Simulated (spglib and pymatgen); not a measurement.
A powder of Sm(SiPt)₂ is tetragonal.

Simulated powder pattern, Cu Kα, λ = 1.54184 Å (kinematic, ideal powder, no thermal factors, no anomalous dispersion; the 18 strongest lines at most, above 1 %, up to 2θ = 90°):

```tsv
2θ (°)	I/Imax (%)
17.87	24
22.85	11
29.87	8.4
34.41	12
35.02	100
36.19	18
42.75	35
46.68	8.7
47.61	13
50.80	4.5
55.99	5.9
57.22	20
62.05	12
64.34	16
68.50	3.6
73.28	24
73.99	9.4
81.78	5.6
```

Problem. What lattice and cell parameters give these lines?

Solution. Centring I, a = b = 4.231 Å, c = 9.927 Å, α = β = γ = 90.00°. Lines: 17.87° (002), 22.85° (101), 29.87° (110), 34.41° (103), 35.02° (112), 36.19° (004), 42.75° (200), 46.68° (202), 47.61° (114), 50.80° (105), 55.99° (213), 57.22° (204), 62.05° (220), 64.34° (116), 68.50° (215), 73.28° (312), 73.99° (224), 81.78° (314). The structure behind the pattern has space group I4/mmm (No. 139); the lines alone need not fix it.

The structure is the DFT-relaxed one (GGA, GGA+U or r2SCAN) of Materials Project entry mp-4896. (spglib and pymatgen; tolerance 0.01 Å.)
